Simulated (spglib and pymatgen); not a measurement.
# SrCeN2 structure problem

A powder of SrCeN₂ is trigonal.

Simulated powder pattern, Fe Kα, λ = 1.93735 Å (kinematic, ideal powder, no thermal factors, no anomalous dispersion; the 18 strongest lines at most, above 1 %, up to 2θ = 90°):

| 2θ (°) | I/Imax (%) |
|---|---|
| 18.62 | 14 |
| 36.36 | 5.5 |
| 37.75 | 32 |
| 38.01 | 92 |
| 44.10 | 100 |
| 48.26 | 1.7 |
| 58.25 | 2.8 |
| 63.96 | 32 |
| 64.32 | 33 |
| 67.60 | 2.8 |
| 76.72 | 15 |
| 77.06 | 28 |
| 77.22 | 14 |
| 80.64 | 5.4 |
| 81.29 | 17 |
| 83.83 | 1.2 |

Task: What lattice and cell parameters give these lines?

Result: Centring R, a = b = 3.640 Å, c = 17.965 Å, α = β = 90.00°, γ = 120.00°. Lines: 18.62° (0003), 36.36° (1 0 -1 1), 37.75° (0006), 38.01° (0 1 -1 2), 44.10° (1 0 -1 4), 48.26° (0 1 -1 5), 58.25° (1 0 -1 7), 63.96° (0 1 -1 8), 64.32° (1 1 -2 0), 67.60° (1 1 -2 3), 76.72° (1 0 -1 10), 77.06° (1 1 -2 6), 77.22° (2 0 -2 2), 80.64° (0 0 0 12), 81.29° (0 2 -2 4), 83.83° (0 1 -1 11). The structure behind the pattern has space group R-3m, hexagonal axes (No. 166); the lines alone need not fix it.

Coordinates from mp-11178 of the Materials Project (computed, not measured). Analysis: spglib and pymatgen, 0.01 Å.
